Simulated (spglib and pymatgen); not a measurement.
# TiO in C2/m

Space group C2/m (No. 12); a = 9.320 Å, b = 4.134 Å, c = 5.848 Å, α = 90.00°, β = 107.48°, γ = 90.00°

| atom | site | symmetry | x | y | z |
|---|---|---|---|---|---|
| Ti | 4i | m | 0.1445 | 0.5000 | 0.3282 |
| Ti | 4i | m | 0.3418 | 0.0000 | 0.1782 |
| Ti | 2c | 2/m | 0.5000 | 0.5000 | 0.5000 |
| O | 2b | 2/m | 0.0000 | 0.5000 | 0.0000 |
| O | 4i | m | 0.3233 | 0.5000 | 0.1692 |
| O | 4i | m | 0.1743 | 0.0000 | 0.3467 |

### Question
Do the factor-group analysis of the Γ-point phonons.

### Answer
Point group 2/m, 10 atoms in the primitive cell, 30 modes. Γ = 8Ag + 4Bg + 6Au + 12Bu. Acoustic: Au + 2Bu. IR active: 5Au + 10Bu. Raman active: 8Ag + 4Bg. Silent: none. (Labels as in phonopy's character tables, standard setting.)

Coordinates from mp-1203 of the Materials Project (computed, not measured). (spglib and pymatgen; tolerance 0.01 Å.)
